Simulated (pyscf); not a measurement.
9 silicon, germanium or tin steps of one kind (four-centre exchange, closed-shell): reaction energy in kcal/mol, from the separated reactants or the lowest minimum found. Optimised with ωB97X-D3(BJ)/def2-SVP in PySCF. Functionals in def2-TZVP; the last column is ωB97M-D3(BJ)/def2-TZVP. Rows were drawn at random from the steps of this kind and element class whose saddle was verified and whose references are stable.

| step | PBE | M06-2X | B3LYP-D3(BJ) | ωB97M-D3(BJ) |
|---|---|---|---|---|
| TeH₂ + GeH₄ → H₃Ge–TeH + H₂ | -10.1 | -12.7 | -10.3 | -8.5 |
| H₃Si–SeH + HCl → H₂Se + H₃Si–Cl | -7.6 | -8.8 | -8.7 | -9.0 |
| HCl + HO–GeH(Cl)–Cl → Cl–GeH(Cl)–Cl + H₂O | -6.6 | -5.4 | -6.7 | -6.2 |
| H₃Si–SeH + HF -> H₂Se + F–SiH₃ | -15.5 | -17.6 | -18.0 | -17.9 |
| F–Sb(F)–F + SiH₄ → F–SbH–F + F–SiH₃ | -3.4 | -7.0 | -6.2 | -7.0 |
| H₃C–GeH₃ + H₂ -> CH₄ + GeH₄ | -10.2 | -7.9 | -10.4 | -10.5 |
| HO–AsH–OH + SiH₄ → HO–AsH–O–SiH₃ + H₂ | -14.2 | -20.7 | -18.1 | -17.2 |
| F–C(F)(O–SiH₃)–O–SiH₃ + HF → F–SiH₃ + HO–C(F)(F)–O–SiH₃ | -12.7 | -10.8 | -11.3 | -11.6 |
| H₃Si–Si(SiH₃)(SiH₃)–Cl + HCl → H₃Si–Si(SiH₃)(Cl)–Cl + SiH₄ | -19.0 | -23.1 | -21.3 | -22.5 |

Differences from the last column (kcal/mol): PBE: mean +1.2, median +1.4, mean size 1.9, lower in 3 of 9; M06-2X: mean -0.4, median +0.2, mean size 1.4, lower in 3 of 9; B3LYP-D3(BJ): mean -0.1, median +0.1, mean size 0.7, lower in 4 of 9. PBE is closest for row 6 (0.3 kcal/mol apart) and farthest for row 5 (3.6 kcal/mol). PBE, r²SCAN and M06-2X carry no added dispersion term. The last column is a level with limits of its own. Elements up to Kr have no core potential and no relativistic terms here. Elements past Kr carry the def2 core potentials, without spin-orbit coupling.
